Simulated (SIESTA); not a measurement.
SIESTA 5.4.2, DFT, PBE, numerical atomic orbitals DZP, PseudoDojo PBE standard norm-conserving (rewritten from UPF to PSML): NaF, long cell, atoms displaced (from the phase in space group 225, mp-682) (F8Na8), 16 atoms. Basis and mesh were picked for this test and aren't claimed converged.

```
Item                                                     Value
----------------------------  --------------------------------
cell                          3.23, 3.23, 25.86 Å; 60, 60, 60°
distance to the nearest atom                    2.18 to 2.26 Å
task                                                        md
k mesh                                                   6×6×1
PAO.BasisSize                                              DZP
PAO.EnergyShift                                        0.01 Ry
MeshCutoff                                              300 Ry
ElectronicTemperature                                    300 K
MaxSCFIterations                                           200
SCF.Mixer.Method                                         Pulay
SCF.Mixer.History                                            6
SCF.DM.Tolerance                                        0.0001
Diag.ParallelOverK                                        true
MD.TypeOfRun                                            Verlet
MD.InitialTimeStep                                           1
MD.FinalTimeStep                                             6
MD.LengthTimeStep                                         1 fs
MD.InitialTemperature                                      0 K
SolutionMethod                                diagon (default)
Diag.Algorithm                    Divide-and-Conquer (default)
SCF.Mix                                  Hamiltonian (default)
SCF.H.Tolerance                             0.001 eV (default)
SCF.Mixer.Variant                             stable (default)
k-points                                                    22
basis orbitals                                             176
electrons                                                  128
real-space mesh                                      30×30×240
```

One run each.

All on 2 ranks. Base settings, kept where nothing else is said: SCF.Mixer.Weight = 0.25, DM.History.Depth = 1 (default), DM.AllowReuse = true (default). The settings tried:
- DM.History.Depth = 4
- DM.History.Depth = 0
- SCF.Mixer.Weight = 0.4
- DM.History.Depth = 2
- DM.AllowReuse = false
- the base settings
- DM.History.Depth = 3

Task: Name the extremes by SCF iterations (all steps, the first included): fewest, most, and any that don't converge.

Result: Fewest SCF iterations (all steps, the first included), with those close behind: DM.History.Depth = 3 (19); DM.History.Depth = 4 (19); DM.History.Depth = 2 (22). Most among those that reach the base run's result: DM.AllowReuse = false (54). All converged.

| setting | SCF iterations (all steps, the first included) | end |
|---|---|---|
| DM.History.Depth = 3 | 19 | converged |
| DM.History.Depth = 4 | 19 | converged |
| DM.History.Depth = 2 | 22 | converged |
| SCF.Mixer.Weight = 0.4 | 27 | converged |
| the base settings | 28 | converged |
| DM.History.Depth = 0 | 28 | converged |
| DM.AllowReuse = false | 54 | converged |
